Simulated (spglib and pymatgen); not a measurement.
Ba₅CrN₅ in C2/m

Space group C2/m (No. 12); a = 10.628 Å, b = 11.819 Å, c = 9.485 Å, α = 90.00°, β = 110.88°, γ = 90.00°

| atom | site | symmetry | x | y | z |
|---|---|---|---|---|---|
| Ba | 4i | m | 0.3885 | 0.0000 | 0.1167 |
| Ba | 4i | m | 0.3363 | 0.0000 | 0.5072 |
| Ba | 4i | m | 0.0748 | 0.0000 | 0.7014 |
| Ba | 8j | 1 | 0.1714 | 0.2652 | 0.2571 |
| Cr | 4h | 2 | 0.5000 | 0.2576 | 0.5000 |
| N | 4i | m | 0.1510 | 0.5000 | 0.1882 |
| N | 8j | 1 | 0.1289 | 0.1538 | 0.4918 |
| N | 8j | 1 | 0.4417 | 0.1719 | 0.3396 |

Problem. Decompose the zone-centre vibrations into irreducible representations and say which are IR or Raman active.

Solution. Point group 2/m, 22 atoms in the primitive cell, 66 modes. Γ = 18Ag + 15Bg + 14Au + 19Bu. Acoustic: Au + 2Bu. IR active: 13Au + 17Bu. Raman active: 18Ag + 15Bg. Silent: none. (Labels as in phonopy's character tables, standard setting.)

Problem. State what symmetry allows for the dielectric, piezoelectric and elastic tensors.

Solution. 
```
Property                                                                                                     Value
------------------------  ----------------------------------------------------------------------------------------
Point group                                                                                                    2/m
Centre of inversion                                                                                            yes
Chiral (Sohncke) group                                                                                          no
Spontaneous polarisation                                                                                 forbidden
Dielectric tensor                                                       4 independent; non-zero ε11, ε22, ε33, ε13
Piezoelectric tensor                                                                                      all zero
Elastic tensor            13 independent; non-zero C11, C12, C13, C15, C22, C23, C25, C33, C35, C44, C46, C55, C66
```

(Cartesian frame: b along y, a along x; Voigt indices.)

The structure is the DFT-relaxed one (GGA, GGA+U or r2SCAN) of Materials Project entry mp-29082. Analysis: spglib and pymatgen, 0.01 Å.
